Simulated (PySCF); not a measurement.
Gas-phase reaction: 2 SnH2 + C2H2 (acetylene) + 6 CH3 → 2 Sn(CH3)4

Computed with PySCF and rigid-rotor harmonic-oscillator thermochemistry at 1 bar. † marks an energy on the PBE0/def2-TZVP geometry and frequencies; other levels use their own. MP2 and CCSD(T) freeze the core. Open shells (unrestricted): CH3 (multiplicity 2); the rest are closed-shell singlets. B3LYP is the form with VWN-RPA correlation. Sn: scalar-relativistic def2 core potential, no spin-orbit coupling. SnH2: computed as isolated molecules; such fragments, hydroxides, amides, oligomers or adducts are transient or little studied in the gas. MP2 isn't extrapolated to the basis-set limit; its ΔH°(298 K) is -1611.3 kJ in def2-SVP and -1707.3 kJ in def2-TZVPP. CCSD(T) isn't extrapolated to the basis-set limit. The harmonic model lacks anharmonicity and excited electronic states, which grow with temperature; levels with a mode under 35 cm⁻¹ are left out. Internal rotation in Sn(CH3)4 is treated as a harmonic vibration of one conformer, which makes the entropy rough.

ΔH° and ΔS° at 298 K: B3LYP/def2-TZVP† -1441 kJ, -1005 J/K; CCSD(T)/def2-SVP† -1512 kJ, -1005 J/K; M06-2X/def2-TZVP† -1649 kJ, -1005 J/K; MP2/def2-TZVPP† -1707 kJ, -1005 J/K; PBE/def2-SVP -1603 kJ, -1000 J/K; PBE/def2-TZVP† -1582 kJ, -1005 J/K.

Q: With the heat capacities included, give log10 K (1 bar) at 800, 1600, 1800, 2000, 2500 K from B3LYP/def2-TZVP†, CCSD(T)/def2-SVP†, M06-2X/def2-TZVP†, MP2/def2-TZVPP†, PBE/def2-SVP, PBE/def2-TZVP†.

A: 
| T (K) | B3LYP/def2-TZVP† | CCSD(T)/def2-SVP† | M06-2X/def2-TZVP† | MP2/def2-TZVPP† | PBE/def2-SVP | PBE/def2-TZVP† |
|---|---|---|---|---|---|---|
| 800 | 41.6 | 46.3 | 55.2 | 59.0 | 52.5 | 50.8 |
| 1600 | -4.3 | -2.0 | 2.5 | 4.4 | 1.4 | 0.3 |
| 1800 | -9.2 | -7.2 | -3.2 | -1.5 | -4.1 | -5.2 |
| 2000 | -13.1 | -11.3 | -7.7 | -6.2 | -8.5 | -9.4 |
| 2500 | -19.9 | -18.4 | -15.6 | -14.4 | -16.1 | -17.0 |
